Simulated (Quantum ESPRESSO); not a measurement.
Quadrupole interaction in Cs2TlInCl6

```xyz
10
Lattice="0.0000 5.6282 5.6282 5.6282 0.0000 5.6282 5.6282 5.6282 0.0000" Properties=species:S:1:pos:R:3 pbc="T T T"
Cs     8.4422     8.4422     8.4422
Cs     2.8141     2.8141     2.8141
Tl     5.6282     5.6282     5.6282
In     0.0000     0.0000     0.0000
Cl     2.5550     5.6282     5.6282
Cl     8.7014     5.6282     5.6282
Cl     5.6282     2.5550     5.6282
Cl     5.6282     8.7014     5.6282
Cl     5.6282     5.6282     2.5550
Cl     5.6282     5.6282     8.7014
```
The cell comes from the Materials Project (a computed structure). It is Cs2TlInCl6 in Fm-3m; whether this form has been observed was not checked. Stability against distortions was not tested.

Computed: field gradients by a PBE PAW density (pw.x of a modified build of Quantum ESPRESSO, JTH datasets) with the all-electron reconstruction of Petrilli and co-workers, 25 Ha, k-mesh 4×4×4 through Γ.

```tsv
site	site symmetry	Vzz (10²¹ V/m²)	η_Q	∣C_Q∣ (MHz)
Cs (atoms 1, 2)	-43m	0	–	0 (¹³³Cs)
Tl (atom 3)	m-3m	0	–	–
In (atom 4)	m-3m	0	–	0 (¹¹⁵In)
Cl (atoms 5, 6, 7, 8, 9, 10)	4mm	12.89	0.00	25.5 (³⁵Cl)
```

Quadrupole moments taken as inputs (sizes, barn, from the tables of PySCF and pymatgen): ¹³³Cs 0.00343, ¹¹⁵In 0.77, ³⁵Cl 0.0817.

Convention: |Vzz| is the largest principal value, η_Q = (Vxx − Vyy)/Vzz, |C_Q| = |eQVzz/h|. Cores are frozen. Against all-electron runs on small test molecules, this scheme's |Vzz| missed by −3 to −9 % on Cl. The structure is static (0 K, no zero-point motion).
